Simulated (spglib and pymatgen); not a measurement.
## BaFe$_{3}$(PO$_{4}$)$_{3}$: a form to analyse

BaFe₃(PO₄)₃: orthorhombic, a = 10.6878 Å, b = 13.6456 Å, c = 6.7226 Å, α = 90.00°, β = 90.00°, γ = 90.00°.

Question: Compute d for (-1 3 0) and (203) and their interplanar angle.

Answer: d(-1 3 0) = 4.185 Å, d(203) = 2.067 Å, angle between normals 98.7°; both lie in the zone [3 1 -2].

Question: Give the spacings of the planes (1 -1 3) and (-1 3 1) and the angle between them.

Answer: d(1 -1 3) = 2.165 Å, d(-1 3 1) = 3.553 Å, angle between normals 71.4°; both lie in the zone [-5 -2 1].

Question: Give the spacings of the planes (2 1 -2) and (111) and the angle between them.

Answer: d(2 1 -2) = 2.785 Å, d(111) = 5.252 Å, angle between normals 108.2°; both lie in the zone [3 -4 1].

Coordinates from mp-1194498 of the Materials Project (computed, not measured). Analysis: spglib and pymatgen, 0.01 Å.
